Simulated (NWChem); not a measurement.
|  | SMILES | formula | geometry optimised at |
|---|---|---|---|
| A | [AlH]([NH2])[CH]=C | C2H6AlN | B3LYP/6-31G* (spherical d) |
| B | [Br][BiH][Br] | BiHBr2 | PBE0/def2-SVP |
| C | OBS | BH3SO | B3LYP/6-31G* (spherical d) |
| D | CC[SiH2]F | C2H7FSi | PBE-D3(BJ)/def2-SVP |

### Question
Rank by dipole moment, lowest first, as NWChem gives it at B3LYP/def2-SVP; def2 core potentials past Kr. Flexible species stand in one conformer each, which need not be the lowest.

### Answer
A (1.25 D), D (1.81 D), C (2.27 D), B (3.58 D)
